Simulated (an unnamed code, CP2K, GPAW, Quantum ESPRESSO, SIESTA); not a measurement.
## Ta3N (P1, 4 atoms in the cell) computed with different codes at matched settings

Self-consistent single point.

```
CELL_PARAMETERS angstrom
      3.03222     0.00000     0.00000
     -1.51611     2.62598     0.00000
      0.00000     0.00000     7.52414
ATOMIC_POSITIONS crystal
  Ta 0.02740 0.99407 0.49389
  Ta 0.33016 0.67042 0.16700
  Ta 0.65330 0.31095 0.83413
  N  0.98914 0.02456 0.00498
```

Shared settings, as the unnamed code writes them: kpoints.mp_grid.grid = 8 8 3; scf.occupations.method = fermi_dirac; scf.occupations.width = 0.1 eV. Potentials and cutoffs stand in the table.

```
code                                                                                                                                 model  pressure (GPa)  largest force (eV/Å)       cutoff
----------------  ------------------------------------------------------------------------------------------------------------------------  --------------  --------------------  -----------
GPAW                                                                         LDA (Perdew-Wang 92), GPAW PAW datasets LDA (gpaw-data 1.0.1)               –                 1.570       900 eV
unnamed                                                                                                LDA (PW92), PAW files made with PBE           -9.97                 1.599       420 eV
CP2K                                                  LDA (Pade form), GPW, DZVP-MOLOPT-SR-GTH basis, GTH-PADE potentials (GTH_POTENTIALS)          -31.00                 1.141  grid 500 Ry
SIESTA            LDA PW92, numerical atomic orbitals TZP, PseudoDojo LDA standard norm-conserving potentials (rewritten from UPF to PSML)          -13.19                 1.657  grid 300 Ry
Quantum ESPRESSO                                                                       LDA (PZ), GBRV 1.5 ultrasoft (LDA) pseudopotentials          -11.38                 1.624        40 Ry
```

Size of the force on each atom (eV/Å): Sizes of forces hide their directions.

| code | Ta1 | Ta2 | Ta3 | N4 |
|---|---|---|---|---|
| GPAW | 0.629 | 0.700 | 1.116 | 1.570 |
| unnamed code | 0.636 | 0.753 | 1.167 | 1.599 |
| CP2K | 0.463 | 0.381 | 0.663 | 1.141 |
| SIESTA | 0.615 | 0.970 | 1.329 | 1.657 |
| Quantum ESPRESSO | 0.638 | 0.795 | 1.205 | 1.624 |

A dash marks a value that a program does not give, or that is left out as unsure.

On the unnamed code's run: spin-orbit coupling is off. Spin polarisation is off.

The spread over the programs that give each value: pressure within 21.03 GPa; largest force within 0.516 eV/Å.

CP2K and SIESTA use small atom-centred bases, whose incompleteness enters pressures, forces and empty levels differently from a plane-wave cutoff. The unnamed code's pressure is given at a fixed set of plane waves, as the other plane-wave codes print theirs; with its correction for the finite basis it is -9.83 GPa. The pressure of GPAW is left out: its cutoff lies under the one at which its stress was checked. The same LDA comes in different parametrisations, which differ slightly. In the pressure, CP2K (by 20.33) and SIESTA (by 2.51) lie more than 1 GPa from the median of the plane-wave programs. In the force vectors, CP2K (by 0.681) and SIESTA (by 0.247) lie more than 0.08 eV/Å from the median of the plane-wave programs.

The starting cell comes from a database of computed structures (which also holds hypothetical and non-ambient phases and stackings), without a prior relaxation at this level. Its atoms were displaced at random from the sites of space group no. 164.

Keys are those of the unnamed code.
